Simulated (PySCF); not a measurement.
Gas-phase reaction: 2 H2Te + C4H8 (cyclic) ⇌ 2 Te(CH3)2

Method: PySCF energies plus ideal-gas RRHO corrections (1 bar). † marks an energy on the PBE0/def2-TZVP geometry and frequencies; other levels use their own. MP2 freezes the core. All species are closed-shell singlets. B3LYP is the form with VWN-RPA correlation. Te: scalar-relativistic def2 core potential, no spin-orbit coupling. MP2 isn't extrapolated to the basis-set limit; its ΔH°(298 K) is -58.4 kJ in def2-SVP and -127.0 kJ in def2-TZVPP. The harmonic model lacks anharmonicity and excited electronic states, which grow with temperature; levels with a mode under 35 cm⁻¹ are left out. Soft modes under 120 cm⁻¹ make the harmonic entropy rough for Te(CH3)2.

| level | ΔE electronic, kJ | ΔH°(298 K), kJ | ΔS°(298 K), J/K | ΔG°(1400 K), kJ |
|---|---|---|---|---|
| B3LYP/def2-TZVP† | -134 | -103 | -91 | 8 |
| BLYP/def2-TZVP† | -138 | -108 | -91 | 3 |
| MP2/def2-TZVPP† | -157 | -127 | -91 | -16 |
| PBE0/def2-TZVP | -130 | -100 | -91 | 12 |
| LDA/def2-TZVP† | -121 | -90 | -91 | 21 |
| ωB97M-V/def2-TZVP† | -132 | -102 | -91 | 10 |
ΔH° is lowest at MP2/def2-TZVPP† and highest at LDA/def2-TZVP†. No reference value is set beside these.
